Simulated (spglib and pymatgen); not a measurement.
The cell below is in an arbitrary setting: basis, origin, orientation and order of atoms are not standard.

```cif
data_As13Ni20Sm6
_chemical_formula_sum 'As13 Ni20 Sm6'
_space_group_name_H-M_alt 'P 1'
_space_group_IT_number 1
_cell_length_a 13.64591
_cell_length_b 13.07047
_cell_length_c 3.92093
_cell_angle_alpha 90.000
_cell_angle_beta 73.302
_cell_angle_gamma 118.615
loop_
_space_group_symop_operation_xyz
  'x, y, z'
loop_
_atom_site_label
_atom_site_type_symbol
_atom_site_fract_x
_atom_site_fract_y
_atom_site_fract_z
_atom_site_occupancy
As1 As 0.55348 0.83727 0.91474 1
As2 As 0.01858 0.74957 0.94964 1
As3 As 0.65108 0.18077 0.81714 1
As4 As 0.50748 0.56337 0.46074 1
As5 As 0.40118 0.27577 0.06704 1
As6 As 0.78615 0.79580 0.18208 1
As7 As 0.92208 0.40847 0.04614 1
As8 As 0.06028 0.02847 0.40794 1
As9 As 0.17348 0.31907 0.79474 1
As10 As 0.74468 0.52167 0.72354 1
As11 As 0.83238 0.07447 0.13584 1
As12 As 0.26288 0.65987 0.70534 1
As13 As 0.30618 0.93087 0.16204 1
Ni1 Ni 0.54508 0.48447 0.92314 1
Ni2 Ni 0.85008 0.93907 0.61814 1
Ni3 Ni 0.71588 0.03687 0.75234 1
Ni4 Ni 0.35048 0.77287 0.11774 1
Ni5 Ni 0.86238 0.55147 0.10584 1
Ni6 Ni 0.19888 0.23147 0.26934 1
Ni7 Ni 0.98368 0.90577 0.98454 1
Ni8 Ni 0.46558 0.71957 0.50264 1
Ni9 Ni 0.45281 0.12914 0.01541 1
Ni10 Ni 0.67618 0.88337 0.29204 1
Ni11 Ni 0.86548 0.73187 0.60274 1
Ni12 Ni 0.69858 0.59827 0.26964 1
Ni13 Ni 0.11948 0.46247 0.84874 1
Ni14 Ni 0.03048 0.11637 0.93774 1
Ni15 Ni 0.80908 0.38307 0.65914 1
Ni16 Ni 0.76418 0.21077 0.20404 1
Ni17 Ni 0.64288 0.71647 0.82534 1
Ni18 Ni 0.09748 0.86607 0.37074 1
Ni19 Ni 0.22308 0.81777 0.74514 1
Ni20 Ni 0.37118 0.35887 0.59704 1
Sm1 Sm 0.06578 0.60837 0.40244 1
Sm2 Sm 0.59988 0.32677 0.36834 1
Sm3 Sm 0.50338 0.98207 0.46484 1
Sm4 Sm 0.25518 0.07857 0.71304 1
Sm5 Sm 0.97358 0.26287 0.49464 1
Sm6 Sm 0.31908 0.51617 0.14914 1
```

Task: Determine the space group and list the independent atoms.

Result: Hexagonal, point group -6, Pearson symbol hP39; the primitive cell holds 39 atoms. Sites, in one of the equivalent choices of origin:

Space group P-6 (No. 174); a = 13.0705 Å, b = 13.0705 Å, c = 3.9209 Å, α = 90.00°, β = 90.00°, γ = 120.00°

```json
[
 {"atom": "Sm", "site": "3j", "symmetry": "m..", "x": "0.5196", "y": "0.1357", "z": "0.0000"},
 {"atom": "Sm", "site": "3k", "symmetry": "m..", "x": "0.1459", "y": "0.1996", "z": "0.5000"},
 {"atom": "Ni", "site": "3j", "symmetry": "m..", "x": "0.1358", "y": "0.5567", "z": "0.0000"},
 {"atom": "Ni", "site": "1f", "symmetry": "-6..", "x": "0.6667", "y": "0.3333", "z": "0.5000"},
 {"atom": "Ni", "site": "3k", "symmetry": "m..", "x": "0.2694", "y": "0.5234", "z": "0.5000"},
 {"atom": "Ni", "site": "1a", "symmetry": "-6..", "x": "0.0000", "y": "0.0000", "z": "0.0000"},
 {"atom": "Ni", "site": "3j", "symmetry": "m..", "x": "0.3553", "y": "0.2517", "z": "0.0000"},
 {"atom": "Ni", "site": "3k", "symmetry": "m..", "x": "0.0220", "y": "0.5964", "z": "0.5000"},
 {"atom": "Ni", "site": "3k", "symmetry": "m..", "x": "0.3104", "y": "0.0794", "z": "0.5000"},
 {"atom": "Ni", "site": "3j", "symmetry": "m..", "x": "0.0890", "y": "0.3461", "z": "0.0000"},
 {"atom": "As", "site": "3k", "symmetry": "m..", "x": "0.4684", "y": "0.2817", "z": "0.5000"},
 {"atom": "As", "site": "3k", "symmetry": "m..", "x": "0.0592", "y": "0.4340", "z": "0.5000"},
 {"atom": "As", "site": "3j", "symmetry": "m..", "x": "0.1974", "y": "0.0540", "z": "0.0000"},
 {"atom": "As", "site": "3j", "symmetry": "m..", "x": "0.2871", "y": "0.3880", "z": "0.0000"},
 {"atom": "As", "site": "1c", "symmetry": "-6..", "x": "0.3333", "y": "0.6667", "z": "0.0000"}
]
```

Coordinates from mp-1209077 of the Materials Project (computed, not measured). (spglib and pymatgen; tolerance 0.01 Å.)
